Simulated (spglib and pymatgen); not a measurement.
Simulated powder pattern, Fe Kα, λ = 1.93735 Å (kinematic, ideal powder, no thermal factors, no anomalous dispersion; the 14 strongest lines at most, above 1 %, up to 2θ = 90°):

| 2θ (°) | I/Imax (%) |
|---|---|
| 26.14 | 46 |
| 30.10 | 46 |
| 30.16 | 91 |
| 36.42 | 46 |
| 36.49 | 46 |
| 36.50 | 46 |
| 38.25 | 100 |
| 38.27 | 50 |
| 44.28 | 33 |
| 49.27 | 16 |
| 53.22 | 54 |
| 53.23 | 54 |
| 53.33 | 54 |
| 53.77 | 18 |

Question: Pick the candidate that matches the pattern.
(A) Dy4(Al8Pt3)3, P-1 (No. 2), a = 7.4809 Å, b = 7.4824 Å, c = 13.0897 Å, α = 79.07°, β = 84.55°, γ = 60.12°
(B) Dy2Al3Cu, R-3m, hexagonal axes (No. 166), a = b = 5.5084 Å, c = 13.0356 Å, α = β = 90.00°, γ = 120.00°
(C) DyPtF7, P2₁/c (No. 14), a = 8.7691 Å, b = 5.4351 Å, c = 11.8509 Å, α = γ = 90.00°, β = 117.66°
(D) PrDyAl4, F-43m (No. 216), a = b = c = 7.9445 Å, α = β = γ = 90.00°

Answer: A, Dy4(Al8Pt3)3, P-1 (No. 2), a = 7.4809 Å, b = 7.4824 Å, c = 13.0897 Å, α = 79.07°, β = 84.55°, γ = 60.12°

Other candidates: DyPtF7, DFT-relaxed, Materials Project mp-17160; Dy2Al3Cu, DFT-relaxed, Materials Project mp-1225288; PrDyAl4, DFT-relaxed, Materials Project mp-1219953.

Structure: Materials Project mp-1212875, relaxed with DFT. (spglib and pymatgen; tolerance 0.01 Å.)
